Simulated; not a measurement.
Some atoms of an NVE trajectory of GaN (wurtzite), cell Ga48N48, begun in the crystal structure [in the run: it stayed crystalline; mean temperature 298 K (target 300 K); density 6.08 g/cm³]; time step 1.5 fs, velocity Verlet. These are PBEsol (plane waves, PAW) values and carry that method's errors. On the run's last frame a denser k-mesh moved the forces by 0.018 eV/Å rms, the static pressure by 0.16 GPa and the free energy by -29 meV/atom, which is about how far such values are converged.

```
atom  mass (u)                  x y z (Å)                       v (Å/fs)                F (eV/Å)
----  --------  -------------------------  -----------------------------  ----------------------
Ga1     69.723  -0.15425 1.69258 -0.02881    0.003304 -0.000724 0.001640   0.6370 -0.3587 0.2207
N8      14.007   -0.11355 3.43911 4.57661    0.001903 -0.005772 0.000010   0.3543 1.1273 -0.5895
N19     14.007    0.00433 7.15376 1.90215   -0.003320 -0.012156 0.000640  -0.7985 -0.0609 0.2612
Ga38    69.723    3.14518 3.41065 2.55644     0.001225 0.001685 0.000526  -0.5985 1.2815 -0.0036
Ga54    69.723    3.07849 9.06643 2.59988   -0.000936 -0.002451 0.003121  0.3897 -0.3078 -0.4825
Ga57    69.723    3.10043 7.08564 5.20916   -0.000921 -0.000731 0.001584  -0.0073 0.9867 -0.5077
N79     14.007    7.82478 4.40976 7.01765  -0.003929 -0.001304 -0.000902   0.8424 -0.5897 2.1038
Ga94    69.723    6.29012 9.00274 7.70229   -0.001392 -0.000898 0.000799   0.1680 0.0176 -0.2160
```

Task: Give their positions one step later.

Result: x' = x + vΔt + FΔt²/(2m), with 1 eV/(Å·u) = 0.0096485 Å/fs².
| atom | x' y' z' (Å) |
|---|---|
| Ga1 | -0.14919 1.69144 -0.02632 |
| N8 | -0.11042 3.43133 4.57617 |
| N19 | -0.00127 7.13548 1.90332 |
| Ga38 | 3.14692 3.41338 2.55723 |
| Ga54 | 3.07715 9.06270 2.60448 |
| Ga57 | 3.09904 7.08470 5.21146 |
| N79 | 7.81954 4.40735 7.01792 |
| Ga94 | 6.28806 9.00140 7.70346 |
